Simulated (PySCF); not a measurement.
Gas-phase reaction: GaCl + GaCl₃ ⇌ 2 GaCl₂

Energies from PySCF, thermal terms from the rigid-rotor harmonic-oscillator model, ideal gas at 1 bar. † marks an energy on the PBE0/def2-TZVP geometry and frequencies. CCSD(T) freezes the core. Open shells (unrestricted): GaCl₂ (multiplicity 2); the rest are closed-shell singlets. B3LYP is the form with VWN-RPA correlation. Ga: all electrons, no relativistic terms. GaCl₂: computed as isolated molecules; such fragments, hydroxides, amides, oligomers or adducts are transient or little studied in the gas. CCSD(T) isn't extrapolated to the basis-set limit; its ΔH°(298 K) is 205.2 kJ in def2-SVP and 203.2 kJ in def2-TZVPP. The harmonic model lacks anharmonicity and excited electronic states, which grow with temperature; levels with a mode under 35 cm⁻¹ are left out. Soft modes under 120 cm⁻¹ make the harmonic entropy rough for GaCl₂.

ΔH° and ΔS° at 298 K: B3LYP/def2-TZVP† 190 kJ, 39 J/K; BLYP/def2-TZVP† 185 kJ, 39 J/K; CCSD(T)/def2-SVP† 205 kJ, 39 J/K.

Task: With the heat capacities included, give log10 K (1 bar) at 600, 1000, 1600, 2000, 2500 K from B3LYP/def2-TZVP†, BLYP/def2-TZVP†, CCSD(T)/def2-SVP†.

Result: 
```
T (K)  B3LYP/def2-TZVP†  BLYP/def2-TZVP†  CCSD(T)/def2-SVP†
-----  ----------------  ---------------  -----------------
600               -14.5            -14.1              -15.9
1000               -8.0             -7.7               -8.8
1600               -4.3             -4.1               -4.8
2000               -3.1             -3.0               -3.5
2500               -2.2             -2.1               -2.5
```
